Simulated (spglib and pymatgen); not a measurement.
## DyAlGa in P-6m2

```cif
data_AlDyGa
_chemical_formula_sum 'Dy1 Al1 Ga1'
_space_group_name_H-M_alt 'P-6m2'
_space_group_IT_number 187
_space_group_name_Hall 'P -6 2'
_cell_length_a 4.41484
_cell_length_b 4.41484
_cell_length_c 3.56871
_cell_angle_alpha 90.000
_cell_angle_beta 90.000
_cell_angle_gamma 120.000
loop_
_atom_site_label
_atom_site_type_symbol
_atom_site_symmetry_multiplicity
_atom_site_Wyckoff_symbol
_atom_site_fract_x
_atom_site_fract_y
_atom_site_fract_z
_atom_site_occupancy
Dy1 Dy 1 a 0.00000 0.00000 0.00000 1
Al1 Al 1 d 0.33333 0.66667 0.50000 1
Ga1 Ga 1 f 0.66667 0.33333 0.50000 1
```

Problem. What layers does a cut along (101) meet, and what is the surface unit cell?

Solution. Surface mesh 4.415 Å × 5.677 Å, angle 112.9°, area 23.09 Å². The stacking repeats (up to a lateral shift) every 2.609 Å. Layers (atoms within 0.1 Å grouped), per mesh:

| layer | height (Å) | atoms | gap to next (Å) |
|---|---|---|---|
| 1 | 0.00 | Al | 0.43 |
| 2 | 0.43 | Dy | 0.43 |
| 3 | 0.87 | Ga | 1.74 |

Structure: Materials Project mp-1225267, relaxed with DFT. (spglib and pymatgen; tolerance 0.01 Å.)
